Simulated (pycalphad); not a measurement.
Phase fractions of Ti-9.5Ta (at.%)

All values are pycalphad results on the COST 507 light-alloy database (1999) (1 atm), not direct measurements. The database dates from 1999; later assessments differ in places, in temperatures and in the compounds included. Amounts are mole fractions of atoms. Diffusion is slow at the low end, where real alloys seldom reach equilibrium.

```tsv
T (°C)	liquid	bcc	hcp
1827	1.000	-	-
1677	-	(withheld)	-
702	-	0.477	0.523
552	-	(withheld)	(withheld)
402	-	0.095	0.905
252	-	0.095	0.905
```

Q: Some entries are withheld; supply them.

A: 
- 1677, bcc: 1.000
- 552, bcc: 0.107
- 552, hcp: 0.893
